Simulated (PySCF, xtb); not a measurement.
H₄Si₂, SMILES [SiH2]=[SiH2].

Harmonic wavenumbers (cm⁻¹) from GFN2-xTB in xtb at its own minimum, in rising order: 284, 295, 306, 391, 461, 639, 864, 870, 2168, 2174, 2192, 2199.

### Question
What does B3LYP-D3(BJ)/def2-TZVP in PySCF 2.14.0 give at its own minimum? (Estimate from the structure and the level; the computed values follow.)

### Answer
293, 347, 455, 528, 570, 611, 917, 956, 2231, 2236, 2251, 2262. Paired by order, the mean absolute difference is 72 cm⁻¹ and the zero-point energies are 18.4 and 19.5 kcal/mol.
